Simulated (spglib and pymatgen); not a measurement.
# K(WO3)6 structure problem

A powder of K(WO$_{3}$)$_{6}$ is trigonal.

Simulated powder pattern, Fe Kα, λ = 1.93735 Å (kinematic, ideal powder, no thermal factors, no anomalous dispersion; the 18 strongest lines at most, above 1 %, up to 2θ = 90°):

```json
[
 {"2θ (°)": "17.31", "I/Imax (%)": "60"},
 {"2θ (°)": "29.63", "I/Imax (%)": "54"},
 {"2θ (°)": "30.22", "I/Imax (%)": "17"},
 {"2θ (°)": "33.76", "I/Imax (%)": "7.9"},
 {"2θ (°)": "34.52", "I/Imax (%)": "25"},
 {"2θ (°)": "35.04", "I/Imax (%)": "100"},
 {"2θ (°)": "42.83", "I/Imax (%)": "15"},
 {"2θ (°)": "46.53", "I/Imax (%)": "54"},
 {"2θ (°)": "49.44", "I/Imax (%)": "5.7"},
 {"2θ (°)": "61.52", "I/Imax (%)": "11"},
 {"2θ (°)": "62.85", "I/Imax (%)": "22"},
 {"2θ (°)": "67.77", "I/Imax (%)": "9.6"},
 {"2θ (°)": "71.00", "I/Imax (%)": "20"},
 {"2θ (°)": "72.80", "I/Imax (%)": "27"},
 {"2θ (°)": "73.72", "I/Imax (%)": "8.5"},
 {"2θ (°)": "74.03", "I/Imax (%)": "13"},
 {"2θ (°)": "81.70", "I/Imax (%)": "14"},
 {"2θ (°)": "83.29", "I/Imax (%)": "5.8"}
]
```

Problem. What lattice and cell parameters give these lines?

Solution. Centring P, a = b = 7.432 Å, c = 7.576 Å, α = β = 90.00°, γ = 120.00°. Lines: 17.31° (1 0 -1 0), 29.63° (0002), 30.22° (1 1 -2 0), 33.76° (1 1 -2 1)+(2 -1 -1 1), 34.52° (1 0 -1 2), 35.04° (2 0 -2 0), 42.83° (2 -1 -1 2)+(1 1 -2 2), 46.53° (2 0 -2 2), 49.44° (3 -1 -2 1)+(2 1 -3 1), 61.52° (0004), 62.85° (2 2 -4 0), 67.77° (3 1 -4 1)+(4 -1 -3 1), 71.00° (2 2 -4 2)+(4 -2 -2 2), 72.80° (2 0 -2 4), 73.72° (4 -1 -3 2)+(3 1 -4 2), 74.03° (4 0 -4 0), 81.70° (4 0 -4 2), 83.29° (4 -1 -3 3)+(3 1 -4 3). The structure behind the pattern has space group P-31m (No. 162); the lines alone need not fix it.

The structure is the DFT-relaxed one (GGA, GGA+U or r2SCAN) of Materials Project entry mp-675140. By spglib and pymatgen, symprec 0.01 Å.
